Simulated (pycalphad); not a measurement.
## Effect of Al content in Ta-Al

Computed with pycalphad from the COST 507 light-alloy database (1999), at 1 atm. No gas phase is included, though pure Al would boil below 2880 K. The data set is of 1999 and partly superseded. Amounts are mole fractions of atoms. Kinetics are ignored, which matters at the lower temperatures.

| alloy | liquidus (K) | first solid | solidus (K) | phases at 950 K |
|---|---|---|---|---|
| Ta-20Al (at.%) | 2880 | bcc | 2270 | SIGMA 0.74, bcc 0.26 |
| Ta-40Al (at.%) | 2202 | SIGMA | 1869 | SIGMA 1.00 |
| Ta-60Al (at.%) | 1835 | AL3TA2_H | 1835 | AL3TA2_L 1.00 |
| Ta-80Al (at.%) | 1890 | AL3M_D022 | 934 | AL3M_D022 0.80, liquid 0.20 |

Database names, with the compositions (at.%) that they take in these runs: SIGMA: Ta 60-73 Al 27-40; AL3TA2_L: Al 60 Ta 40; AL3TA2_H: Al 60 Ta 40; AL3M_D022: Al 75 Ta 25.
